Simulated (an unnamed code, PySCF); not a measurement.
Reaction (SMILES): CCCS → [CH2]CC + [SH] (HS) (the C-S bond at the site shown breaks; other sites are not compared here)
Each molecule is optimised on its own at B3LYP-D3(BJ)/def2-TZVP (unnamed code), one conformer each, not searched for the lowest.

Property: bond dissociation energy (0 K, with B3LYP-D3(BJ) harmonic zero-point energies from PySCF), in kcal/mol. Valence correlation only, unless marked. Open shells are spin-unrestricted. Spin-orbit coupling is left out. Non-relativistic. CBS marks a two-point X^-3 extrapolation of the correlation energy; Hartree-Fock from the larger set. [CCSD(T)-MP2]/basis is that difference in the basis named.

RI-MP2/CBS(cc-pV(T+d)Z,cc-pV(Q+d)Z)+[CCSD(T)-MP2]/cc-pV(T+d)Z (unnamed code) gives 74.7 kcal/mol.

Question: Another calculation gave 74.2 kcal/mol. Which level was it?
A. HSE06/def2-TZVPD (unnamed code)
B. r2SCAN/def2-TZVPD (unnamed code)
C. wB97X-V/def2-TZVPD (unnamed code)
D. BLYP/def2-TZVPD (unnamed code)

Answer: C, wB97X-V/def2-TZVPD (unnamed code). The others give 65.0 (BLYP), 68.1 (r2SCAN), 71.2 (HSE06) kcal/mol.
